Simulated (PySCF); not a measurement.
Gas-phase reaction: 2 SbCl3 + 3 H2 = Sb2 + 6 HCl

Method: PySCF energies plus ideal-gas RRHO corrections (1 bar). † marks an energy on the PBE0/def2-TZVP geometry and frequencies. CCSD(T) freezes the core. All species are closed-shell singlets. Sb: scalar-relativistic def2 core potential, no spin-orbit coupling. CCSD(T) isn't extrapolated to the basis-set limit; its ΔH°(298 K) is 178.7 kJ in def2-SVP and 270.3 kJ in def2-TZVPP. The harmonic model lacks anharmonicity and excited electronic states, which grow with temperature; levels with a mode under 35 cm⁻¹ are left out. Soft modes under 120 cm⁻¹ make the harmonic entropy rough for SbCl3.

ΔH° and ΔS° at 298 K: CCSD(T)/def2-SVP† 179 kJ, 307 J/K; M06-2X/def2-TZVP† 444 kJ, 307 J/K; PBE0/def2-QZVP† 348 kJ, 307 J/K; PBE0/def2-SVP† 312 kJ, 307 J/K; LDA/def2-TZVP† 394 kJ, 307 J/K.

Task: With the heat capacities included, give log10 K (1 bar) at 600, 1000, 1200, 1800, 2000 K from CCSD(T)/def2-SVP†, M06-2X/def2-TZVP†, PBE0/def2-QZVP†, PBE0/def2-SVP†, LDA/def2-TZVP†.

Result: 
```json
[
 {"T (K)": "600", "CCSD(T)/def2-SVP†": "0.1", "M06-2X/def2-TZVP†": "-23.0", "PBE0/def2-QZVP†": "-14.6", "PBE0/def2-SVP†": "-11.5", "LDA/def2-TZVP†": "-18.6"},
 {"T (K)": "1000", "CCSD(T)/def2-SVP†": "5.8", "M06-2X/def2-TZVP†": "-8.1", "PBE0/def2-QZVP†": "-3.1", "PBE0/def2-SVP†": "-1.2", "LDA/def2-TZVP†": "-5.5"},
 {"T (K)": "1200", "CCSD(T)/def2-SVP†": "7.1", "M06-2X/def2-TZVP†": "-4.4", "PBE0/def2-QZVP†": "-0.3", "PBE0/def2-SVP†": "1.3", "LDA/def2-TZVP†": "-2.3"},
 {"T (K)": "1800", "CCSD(T)/def2-SVP†": "9.2", "M06-2X/def2-TZVP†": "1.5", "PBE0/def2-QZVP†": "4.3", "PBE0/def2-SVP†": "5.3", "LDA/def2-TZVP†": "2.9"},
 {"T (K)": "2000", "CCSD(T)/def2-SVP†": "9.6", "M06-2X/def2-TZVP†": "2.6", "PBE0/def2-QZVP†": "5.1", "PBE0/def2-SVP†": "6.1", "LDA/def2-TZVP†": "3.9"}
]
```
